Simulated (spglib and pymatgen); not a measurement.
```
CELL_PARAMETERS angstrom
      2.86152     0.00000     0.00000
     -1.43076     2.47815     0.00000
      0.00000     0.00000    12.28569
ATOMIC_POSITIONS crystal
  Co 0.00000 0.00000 0.00000
  Co 0.00000 0.00000 0.50000
  Ag 0.66667 0.33333 0.75000
  Ag 0.33333 0.66667 0.25000
  O  0.66667 0.33333 0.57805
  O  0.33333 0.66667 0.42195
  O  0.33333 0.66667 0.07805
  O  0.66667 0.33333 0.92195
```

**Question.** Compute the reciprocal basis b1, b2, b3 (a_i·b_j = 2π δ_ij).

**Answer.** rows in 1/Å:
```
2.1958  1.2677  0.0000
0.0000  2.5354  0.0000
0.0000  0.0000  0.5114
```

Zone volume 2.847 Å⁻³.

**Question.** How many irreducible k-points remain of a Γ-centred 18×18×4 mesh, with time reversal?

**Answer.** 111 of 1296.

**Question.** Which high-symmetry points and path would a band plot use?

**Answer.** This is not unique; one that fits is the path of Hinuma et al. (seekpath, lattice type hP2): Γ–M, M–K, K–Γ, Γ–A, A–L, L–H, H–A, L–M, H–K.

| point | k1 | k2 | k3 |
|---|---|---|---|
| Γ | 0.0000 | 0.0000 | 0.0000 |
| M | 0.5000 | 0.0000 | 0.0000 |
| K | 0.3333 | 0.3333 | 0.0000 |
| A | 0.0000 | 0.0000 | 0.5000 |
| L | 0.5000 | 0.0000 | 0.5000 |
| H | 0.3333 | 0.3333 | 0.5000 |

The structure is the DFT-relaxed one (GGA, GGA+U or r2SCAN) of Materials Project entry mp-19178. Analysis: spglib and pymatgen, 0.01 Å.
